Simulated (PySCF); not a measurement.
Gas-phase reaction: InBr3 + 2 H = InBr + 2 HBr

Energies from PySCF, thermal terms from the rigid-rotor harmonic-oscillator model, ideal gas at 1 bar. † marks an energy on the PBE0/def2-TZVP geometry and frequencies. MP2 and CCSD(T) freeze the core. Open shells (unrestricted): H (multiplicity 2); the rest are closed-shell singlets. B3LYP is the form with VWN-RPA correlation. In: scalar-relativistic def2 core potential, no spin-orbit coupling. Br: all electrons, no relativistic terms. MP2 isn't extrapolated to the basis-set limit; its ΔH°(298 K) is -216.1 kJ in def2-SVP and -254.9 kJ in def2-TZVPP. CCSD(T) isn't extrapolated to the basis-set limit; its ΔH°(298 K) is -265.8 kJ in def2-SVP and -284.4 kJ in def2-TZVPP. The harmonic model lacks anharmonicity and excited electronic states, which grow with temperature; levels with a mode under 35 cm⁻¹ are left out. Soft modes under 120 cm⁻¹ make the harmonic entropy rough for InBr3.

| level | ΔE electronic, kJ | ΔH°(298 K), kJ | ΔS°(298 K), J/K | ΔG°(1400 K), kJ |
|---|---|---|---|---|
| B3LYP/def2-TZVP† | -342 | -319 | 53 | -365 |
| BLYP/def2-TZVP† | -356 | -333 | 53 | -379 |
| CCSD(T)/def2-TZVPP† | -307 | -284 | 53 | -330 |
| HF/def2-TZVP† | -193 | -171 | 53 | -216 |
| M06-2X/def2-TZVP† | -272 | -249 | 53 | -295 |
| MP2/def2-TZVPP† | -277 | -255 | 53 | -300 |
| PBE0/def2-QZVP† | -292 | -270 | 53 | -315 |
| PBE0/def2-SVP† | -296 | -274 | 53 | -319 |
| LDA/def2-TZVP† | -322 | -300 | 53 | -345 |
| ωB97X-V/def2-TZVP† | -285 | -262 | 53 | -308 |
ΔH° is lowest at BLYP/def2-TZVP† and highest at HF/def2-TZVP†. No reference value is set beside these.
